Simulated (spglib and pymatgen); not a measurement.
```cif
data_Cl15K12Na3
_chemical_formula_sum 'K12 Na3 Cl15'
_space_group_name_H-M_alt 'R-3m :H'
_space_group_IT_number 166
_space_group_name_Hall '-R 3 2"'
_cell_length_a 4.40460
_cell_length_b 4.40460
_cell_length_c 54.28457
_cell_angle_alpha 90.000
_cell_angle_beta 90.000
_cell_angle_gamma 120.000
loop_
_atom_site_label
_atom_site_type_symbol
_atom_site_symmetry_multiplicity
_atom_site_Wyckoff_symbol
_atom_site_fract_x
_atom_site_fract_y
_atom_site_fract_z
_atom_site_occupancy
K1 K 6 c 0.00000 0.00000 0.39648 1
K2 K 6 c 0.00000 0.00000 0.20133 1
Na1 Na 3 a 0.00000 0.00000 0.00000 1
Cl1 Cl 6 c 0.00000 0.00000 0.30484 1
Cl2 Cl 3 b 0.00000 0.00000 0.50000 1
Cl3 Cl 6 c 0.00000 0.00000 0.09759 1
```

### Question
Treat the ions as point charges K +1, Na +1, Cl -1: what are the Madelung potentials and the lattice sum per formula unit?

### Answer
Ewald energy -40.24 eV per K4NaCl5 (-3883 kJ/mol). Potentials: K (6c at 0.000, 0.000, 0.396) -7.82 V, K (6c at 0.000, 0.000, 0.201) -7.81 V, Na (3a) -9.11 V, Cl (6c at 0.000, 0.000, 0.305) 7.87 V, Cl (3b) 8.08 V, Cl (6c at 0.000, 0.000, 0.098) 8.14 V (zero of potential: the cell average). This is the point-charge term alone, without repulsion, polarisation or covalency.

Coordinates from mp-1223916 of the Materials Project (computed, not measured). Worked out with spglib and pymatgen to 0.01 Å.
